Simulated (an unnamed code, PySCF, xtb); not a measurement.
Gas-phase reaction in SMILES: NC1CCCCC1 + 7 C (CH4) -> 6 CC (C2H6) [ethane] + CN (CH5N) [methanamine]
Geometries: B3LYP-D3(BJ)/def2-TZVP minima from the unnamed code, one conformer each, not searched for the lowest.
Geometry of the first species:
```
C
H 1 1.1033
N 1 1.4645 2 112.15
H 3 1.0140 1 110.63 2 -59.26
H 3 1.0140 4 107.10 1 -120.65
C 1 1.5276 2 107.49 3 -120.54
H 6 1.0946 1 109.71 2 61.24
H 6 1.0947 7 106.79 1 -116.88
C 1 1.5276 2 107.49 6 -118.91
H 9 1.0946 1 109.71 2 -61.24
H 9 1.0947 10 106.79 1 116.88
C 6 1.5291 7 110.29 8 -119.61
H 12 1.0925 6 110.00 7 59.60
H 12 1.0958 13 106.50 6 118.47
C 9 1.5291 10 110.29 11 119.61
H 15 1.0925 9 110.00 10 -59.60
H 15 1.0958 16 106.50 9 -118.47
C 15 1.5297 16 110.35 17 -118.35
H 18 1.0928 15 110.29 16 60.27
H 18 1.0956 19 106.68 12 -118.37
```

Property: bond separation energy (enthalpy at 298 K, with B3LYP-D3(BJ) rigid-rotor harmonic-oscillator terms from PySCF), in eV. Cores are frozen in the correlated levels unless marked. Spin-orbit coupling is left out. No relativistic terms. CBS marks a two-point X^-3 extrapolation of the correlation energy; Hartree-Fock from the larger set. [CCSD(T)-MP2]/basis is that difference in the basis named.

| level | program | bond separation energy (eV) |
|---|---|---|
| GFN2-xTB | xtb | 0.97 |
| r2SCAN/def2-TZVPD | unnamed code | ___ |
| HSE06-D4/def2-TZVPD | unnamed code + dftd4 | ___ |
| B2GP-PLYP-D3(BJ)/def2-TZVPD | unnamed code + dftd3 | 0.96 |
| CCSD/aug-cc-pVDZ | unnamed code | 0.95 |
| RI-MP2/CBS(cc-pVTZ,cc-pVQZ)+[CCSD(T)-MP2]/cc-pVTZ | unnamed code | ___ |

**Question.** Fill in the missing entries.

**Answer.** 
- r2SCAN/def2-TZVPD, bond separation energy (eV): 0.93
- HSE06-D4/def2-TZVPD, bond separation energy (eV): 0.87
- RI-MP2/CBS(cc-pVTZ,cc-pVQZ)+[CCSD(T)-MP2]/cc-pVTZ, bond separation energy (eV): 1.01
